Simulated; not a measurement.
Output of an unnamed-code run (abridged):

```
WARN the atoms were moved onto the symmetric positions of the space group found under crystal.symmetry.tolerance 1.0e-5 (fractional …
WARN dft: RAYON_NUM_THREADS=1 ignored (pool sized by the plan → 1); use --threads N
Pseudopotentials: kind: paw
Pseudopotential: Mo, paw, valence charge 14
Crystal: 5 atoms, lattice volume = 158.827 Å³
Basis set: ecut = 420 eV, 3175 PW (Γ)
Bands: 42, of which v1, the nominal top of the filled ones, is band 35 counted from 1 (34 counted from 0)
Symmetry: 8 space group operations
Space group: Cmmm (ITA 65), of the structure as read, at distance tolerance 5.4e-5 Å
k-points: 31 of 100
PAW frozen core: Mo, regenerated for the run's functional, and the local potential with it
Initial density: superposition of atomic densities (neutral atoms: chi_scale 0, normalization atom)
Initial wavefunctions: pseudopotential atomic-orbital guess
Eigensolver: davidson
Functional: x = slater, c = lda
SCF iter   1: F=—  HF=-24215.829344 eV  |F-HF|=—  |Δ(HF+E_count)|=         —  Δρ=7.60e-2  dr2=2.84e1  ethr=3.10e-3  ⟨swp⟩=9.3  Hψ=13878  notcnv=0  defer=8
all-band conjugate gradients solve this SCF's bands
automatic band count: the SCF goes on with 49 bands, as 42 were too few: the levels above may hold too much charge
preconditioner: auto → LDOS
SCF iter   2: F=—  HF=-24213.163394 eV  |F-HF|=—  |Δ(HF+E_count)|=    2.67e0  Δρ=4.89e-2  dr2=8.86e0  ethr=3.10e-3  ⟨swp⟩=3.9  Hψ=4227  notcnv=0  defer=24
SCF iter   3: F=—  HF=-24211.622558 eV  |F-HF|=—  |Δ(HF+E_count)|=    1.54e0  Δρ=8.95e-3  dr2=3.23e-1  ethr=3.10e-3  ⟨swp⟩=3.3  Hψ=3763  notcnv=0  defer=25
SCF iter   4: F=—  HF=-24211.544675 eV  |F-HF|=—  |Δ(HF+E_count)|=   7.79e-2  Δρ=2.53e-3  dr2=1.48e-2  ethr=4.61e-4  ⟨swp⟩=3.1  Hψ=3012  notcnv=0  defer=22
SCF iter   5: F=—  HF=-24211.541866 eV  |F-HF|=—  |Δ(HF+E_count)|=   2.81e-3  Δρ=8.18e-4  dr2=2.40e-3  ethr=2.12e-5  ⟨swp⟩=3.2  Hψ=2919  notcnv=0  defer=22
SCF iter   6: F=—  HF=-24211.541895 eV  |F-HF|=—  |Δ(HF+E_count)|=   2.90e-5  Δρ=3.00e-4  dr2=1.91e-4  ethr=3.42e-6  ⟨swp⟩=1.6  Hψ=1715  notcnv=0  defer=22
SCF iter   7: F=—  HF=-24211.541904 eV  |F-HF|=—  |Δ(HF+E_count)|=   9.38e-6  Δρ=8.12e-5  dr2=3.40e-5  ethr=2.73e-7  ⟨swp⟩=2.2  Hψ=1991  notcnv=0  defer=22
SCF iter   8: F=—  HF=-24211.541989 eV  |F-HF|=—  |Δ(HF+E_count)|=   8.45e-5  Δρ=1.91e-5  dr2=2.13e-6  ethr=4.85e-8  ⟨swp⟩=2.2  Hψ=1970  notcnv=0  defer=22
SCF iter   9: F=—  HF=-24211.541989 eV  |F-HF|=—  |Δ(HF+E_count)|=   2.51e-7  Δρ=7.21e-6  dr2=2.36e-7  ethr=3.05e-9  ⟨swp⟩=2.2  Hψ=2160  notcnv=0  defer=22
SCF iter  10: F=-24211.541989 eV  HF=-24211.541989 eV  |F-HF|=8.66e-10  |Δ(HF+E_count)|=   1.71e-8  Δρ=1.37e-6  dr2=2.93e-9  ethr=1.43e-10  ⟨swp⟩=10.9  Hψ=6739  notcnv=0
SCF 1 converged in 10 iterations: F = -24211.541989 eV  dr2 = 2.93e-9
SCF converged after 10 iterations
Free energy (F): -24211.541989 eV
Harris-Foulkes:  -24211.541989 eV  (|F-HF|=8.66e-10)
Internal energy: -24211.385404 eV  (E = F + TS)
E sigma→0 (E₀):  -24211.463696 eV
Entropy (-TS):   -0.156585 eV (-31.317 meV/atom)
Fermi energy:    7.809038 eV
--- Per-component energies (eV) ---
  E_band       = -1195.112524
  E_kinetic    = 2108.636033
  E_local      = -69945.280470  (includes V_loc(G=0)·N_el)
  E_nonlocal   = 768.437865
  E_hartree    = 33891.051546
  E_xc         = -872.724431
  E_vxc        = -1092.395429  (∫ρ·V_xc dr)
  E_paw        = -15499.649151  (= ΣΔE_a)
  E_vpaw       = -816.616441  (= ΣTr[D̂ρ^β])
  E_aug_tail   = 0.000233  (compensation charges beyond the density's cutoff)
  E_ewald      = 25335.778894
  E_core_change = 2.364078  (= ΣΔE_core)
  E_smearing   = -0.156585  (= −TS)
  E_closure    = -0.000000  (closes the sum)
  Σ components = -24211.541989   (vs F -24211.541989, Δ=0.00e0)
--- Forces (eV/Å), atoms counted from 1 ---
  atom   1  Mo    -0.00000000     0.00000000     0.87769937
  atom   2  Mo     0.00000000     0.00000000    -0.61963451
  atom   3  Mo     0.00000000    -0.00000000     0.00000000
  atom   4  Mo    -0.00000000     0.00000000     0.61963451
  atom   5  Mo     0.00000000    -0.00000000    -0.87769937
  max |Σ_I F_I| component: 1.11e-16 eV/Å
--- Stress (GPa, compression-positive) ---
       -7.801301       0.314810      -0.000000
        0.314810      -7.578697      -0.000000
       -0.000000      -0.000000      -5.078449
  P = ⅓ Tr σ = -6.8195 GPa (-68.195 kbar)
  The stress holds the Pulay correction. Without it, at fixed plane waves, as pw.x and ABINIT print it: P = -6.8212 GPa
--- Band table (eV; the first three rows and the last of 31) ---
  k-point 0: bands = ["-53.3835", "-53.3126", "-53.1845", "-53.0444", "-53.0399", "-28.0292", "-27.7279", "-27.3184", "-27.1064", "-26.9855", "-26.9704", "-26.7897", "-26.7384", "-26.7223", "-26.7216", "-26.6861", "-26.5992", "-26.5869", "-26.4531", [...]
  k-point 1: bands = ["-53.3648", "-53.2974", "-53.1739", "-53.0329", "-53.0291", "-27.9923", "-27.7191", "-27.3601", "-27.1469", "-27.0407", "-26.9892", "-26.7998", "-26.7944", "-26.7708", "-26.7672", "-26.7288", "-26.6507", "-26.6315", "-26.4969", [...]
  k-point 2: bands = ["-53.3141", "-53.2573", "-53.1477", "-53.0027", "-53.0006", "-27.8959", "-27.7240", "-27.5053", "-27.3208", "-27.2124", "-27.0404", "-26.9785", "-26.9620", "-26.8507", "-26.8257", "-26.8209", "-26.7361", "-26.7176", "-26.5343", [...]
  k-point 30: bands = ["-53.1085", "-53.0609", "-52.9629", "-52.8156", "-52.8144", "-28.1303", "-28.0087", "-27.8226", "-27.6476", "-27.6432", "-27.6296", "-27.5976", "-27.5075", "-27.3837", "-27.2875", "-27.0927", "-27.0892", "-27.0732", [...]
```

The structure:

```xyz
5
Lattice="2.7143 0.0000 0.0000 -3.6191 2.5591 0.0000 0.0000 0.0000 22.8650" Properties=species:S:1:pos:R:3 pbc="T T T"
Mo     0.0000     0.0000     7.0000
Mo     0.9048     1.2796     9.2162
Mo     0.0000     0.0000    11.4325
Mo     0.9048     1.2796    13.6487
Mo     0.0000     0.0000    15.8650
```

Q: What input produced this log?

A: Other spellings and defaults could give the same log, and not every line can be read from it. The input that was run (DFT, LDA (PW92), plane waves, PAW files made with PBE):

Input for the unnamed code:
```yaml
# Mo
crystal:
  lattice:
    - [2.714340, 0.000000, 0.000000]
    - [-3.619120, 2.559104, 0.000000]
    - [0.000000, 0.000000, 22.864996]
  atoms:
    - { symbol: Mo, position_ang: [0.000000, 0.000000, 7.000004] }
    - { symbol: Mo, position_ang: [0.904780, 1.279552, 9.216194] }
    - { symbol: Mo, position_ang: [0.000000, 0.000000, 11.432498] }
    - { symbol: Mo, position_ang: [0.904780, 1.279552, 13.648688] }
    - { symbol: Mo, position_ang: [0.000000, 0.000000, 15.864992] }
basis:
  ecutwfc: 420.0 eV
kpoints:
  mp_grid: { grid: [10, 10, 1] }
hamiltonian:
  xc: lda
  pseudopotentials: { paw: { folder: ./paw }, kind: paw }
scf:
  occupations: { method: fermi_dirac, width: 0.1 eV }
output:
  forces: true
  eigenvalues: true
  stress: true
```

The starting cell has typed, rounded lattice constants, without a prior relaxation at this level. The slab is cut from that crystal, and its faces are unrelaxed. Its lattice was rescaled by up to half a per cent. Spin polarisation is off.

The unnamed code is an electronic-structure program.
